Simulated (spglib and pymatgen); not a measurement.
Simulated powder pattern, Co Kα, λ = 1.79026 Å (kinematic, ideal powder, no thermal factors, no anomalous dispersion; the 14 strongest lines at most, above 1 %, up to 2θ = 90°):

```json
[
 {"2θ (°)": "32.75", "I/Imax (%)": "100"},
 {"2θ (°)": "35.00", "I/Imax (%)": "23"},
 {"2θ (°)": "36.68", "I/Imax (%)": "16"},
 {"2θ (°)": "40.95", "I/Imax (%)": "22"},
 {"2θ (°)": "41.36", "I/Imax (%)": "24"},
 {"2θ (°)": "50.34", "I/Imax (%)": "35"},
 {"2θ (°)": "55.15", "I/Imax (%)": "8.3"},
 {"2θ (°)": "56.98", "I/Imax (%)": "23"},
 {"2θ (°)": "61.36", "I/Imax (%)": "34"},
 {"2θ (°)": "66.82", "I/Imax (%)": "10"},
 {"2θ (°)": "73.95", "I/Imax (%)": "11"},
 {"2θ (°)": "77.89", "I/Imax (%)": "12"},
 {"2θ (°)": "83.25", "I/Imax (%)": "7.5"},
 {"2θ (°)": "86.01", "I/Imax (%)": "7.9"}
]
```

Task: Pick the candidate that matches the pattern.
(A) PrZnSbO, P4/nmm, origin choice 1 (No. 129), a = b = 4.2095 Å, c = 9.6690 Å, α = β = γ = 90.00°
(B) Ba2PrSbO6, Fm-3m (No. 225), a = b = c = 8.7123 Å, α = β = γ = 90.00°
(C) CeZnSbO, P4/nmm, origin choice 1 (No. 129), a = b = 4.1577 Å, c = 9.6032 Å, α = β = γ = 90.00°

Result: A, PrZnSbO, P4/nmm, origin choice 1 (No. 129), a = b = 4.2095 Å, c = 9.6690 Å, α = β = γ = 90.00°

Other candidates: CeZnSbO, DFT-relaxed, Materials Project mp-22620; Ba2PrSbO6, DFT-relaxed, Materials Project mp-10731.

Coordinates from mp-975646 of the Materials Project (computed, not measured). By spglib and pymatgen, symprec 0.01 Å.
